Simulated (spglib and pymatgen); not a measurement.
The cell below is in an arbitrary setting: basis, origin, orientation and order of atoms are not standard.

```yaml
crystal:
  lattice:
    - [0.05709, 8.71841, -11.75842]
    - [-3.89728, 3.36121, -11.97516]
    - [-0.91958, 4.53970, 8.66696]
  atoms:
    - { symbol: Na, position: [0.07378, 0.16909, 0.39145] }
    - { symbol: Na, position: [0.07378, 0.45629, 0.39145] }
    - { symbol: Na, position: [0.57378, 0.81749, 0.39145] }
    - { symbol: Na, position: [0.89998, 0.87279, 0.18785] }
    - { symbol: Na, position: [0.74758, 0.40099, 0.59505] }
    - { symbol: Na, position: [0.39998, 0.54499, 0.18785] }
    - { symbol: Na, position: [0.57378, 0.10469, 0.39145] }
    - { symbol: Na, position: [0.24758, 0.72879, 0.59505] }
    - { symbol: S, position: [0.54388, 0.56309, 0.11625] }
    - { symbol: S, position: [0.55628, 0.82649, 0.08705] }
    - { symbol: S, position: [0.15388, 0.03859, 0.61825] }
    - { symbol: S, position: [0.49368, 0.23519, 0.16465] }
    - { symbol: S, position: [0.99368, 0.97199, 0.16465] }
    - { symbol: S, position: [0.65388, 0.30179, 0.61825] }
    - { symbol: S, position: [0.09128, 0.44729, 0.69585] }
    - { symbol: S, position: [0.60368, 0.77849, 0.66665] }
    - { symbol: S, position: [0.59128, 0.09589, 0.69585] }
    - { symbol: S, position: [0.04388, 0.49529, 0.11625] }
    - { symbol: S, position: [0.05628, 0.17789, 0.08705] }
    - { symbol: S, position: [0.10368, 0.71069, 0.66665] }
    - { symbol: Zn, position: [0.69368, 0.90489, 0.81985] }
    - { symbol: Zn, position: [0.19368, 0.55749, 0.81985] }
    - { symbol: Zn, position: [0.95388, 0.36889, 0.96305] }
    - { symbol: Zn, position: [0.21668, 0.19409, 0.75805] }
    - { symbol: Zn, position: [0.71668, 0.16049, 0.75805] }
    - { symbol: Zn, position: [0.45388, 0.71629, 0.96305] }
    - { symbol: Zn, position: [0.93088, 0.11329, 0.02485] }
    - { symbol: Zn, position: [0.43088, 0.07969, 0.02485] }
```

Question: What is the symmetry of this crystal? Give space group, standard cell and sites.

Answer: Monoclinic, point group 2/m, Pearson symbol mS56; the primitive cell holds 28 atoms. Sites, in one of the equivalent choices of origin:

Space group C2/c (No. 15); a = 14.6092 Å, b = 13.0342 Å, c = 6.6621 Å, α = γ = 90.00°, β = 116.64°

| atom | site | symmetry | x | y | z |
|---|---|---|---|---|---|
| Na | 8f | 1 | 0.1018 | 0.0861 | 0.1274 |
| Na | 4e | 2 | 0.0000 | 0.2822 | 0.2500 |
| Na | 4e | 2 | 0.0000 | 0.5694 | 0.2500 |
| Zn | 8f | 1 | 0.2142 | 0.4237 | 0.2983 |
| Zn | 8f | 1 | 0.3167 | 0.2332 | 0.2405 |
| S | 8f | 1 | 0.1522 | 0.5743 | 0.0719 |
| S | 8f | 1 | 0.1376 | 0.2839 | 0.0551 |
| S | 8f | 1 | 0.1134 | 0.1184 | 0.5569 |

Structure: Materials Project mp-1094107, relaxed with DFT. Analysis: spglib and pymatgen, 0.01 Å.
